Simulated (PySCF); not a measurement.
Gas-phase reaction: 2 GaH₂Cl + 2 HCl ⇌ Ga₂H₆ + 4 Cl

Computed with PySCF and rigid-rotor harmonic-oscillator thermochemistry at 1 bar. † marks an energy on the PBE0/def2-TZVP geometry and frequencies; other levels use their own. MP2 and CCSD(T) freeze the core. Open shells (unrestricted): Cl (multiplicity 2, electronic degeneracy 6); the rest are closed-shell singlets. Spin-orbit splitting is ignored; it lowers the true energy and changes the entropy of Cl. B3LYP is the form with VWN-RPA correlation. Ga: all electrons, no relativistic terms. GaH₂Cl, Ga₂H₆: computed as isolated molecules; such fragments, hydroxides, amides, oligomers or adducts are transient or little studied in the gas. MP2 isn't extrapolated to the basis-set limit; its ΔH°(298 K) is 935.9 kJ in def2-SVP and 1006.8 kJ in def2-TZVPP. CCSD(T) isn't extrapolated to the basis-set limit; its ΔH°(298 K) is 890.6 kJ in def2-SVP and 942.1 kJ in def2-TZVPP. The harmonic model lacks anharmonicity and excited electronic states, which grow with temperature; levels with a mode under 35 cm⁻¹ are left out.

ΔH° and ΔS° at 298 K: B3LYP/def2-TZVP† 951 kJ, 67 J/K; CCSD(T)/def2-SVP† 891 kJ, 67 J/K; MP2/def2-TZVPP† 1007 kJ, 67 J/K; PBE/def2-SVP 989 kJ, 67 J/K.

Question: With the heat capacities included, give log10 K (1 bar) at 500, 600, 1400, 1600, 2500 K from B3LYP/def2-TZVP†, CCSD(T)/def2-SVP†, MP2/def2-TZVPP†, PBE/def2-SVP.

Answer: 
```json
[
 {"T (K)": "500", "B3LYP/def2-TZVP†": "-95.7", "CCSD(T)/def2-SVP†": "-89.5", "MP2/def2-TZVPP†": "-101.6", "PBE/def2-SVP": "-99.7"},
 {"T (K)": "600", "B3LYP/def2-TZVP†": "-79.1", "CCSD(T)/def2-SVP†": "-73.9", "MP2/def2-TZVPP†": "-84.0", "PBE/def2-SVP": "-82.4"},
 {"T (K)": "1400", "B3LYP/def2-TZVP†": "-31.3", "CCSD(T)/def2-SVP†": "-29.1", "MP2/def2-TZVPP†": "-33.4", "PBE/def2-SVP": "-32.7"},
 {"T (K)": "1600", "B3LYP/def2-TZVP†": "-26.7", "CCSD(T)/def2-SVP†": "-24.8", "MP2/def2-TZVPP†": "-28.6", "PBE/def2-SVP": "-27.9"},
 {"T (K)": "2500", "B3LYP/def2-TZVP†": "-15.1", "CCSD(T)/def2-SVP†": "-13.8", "MP2/def2-TZVPP†": "-16.2", "PBE/def2-SVP": "-15.8"}
]
```
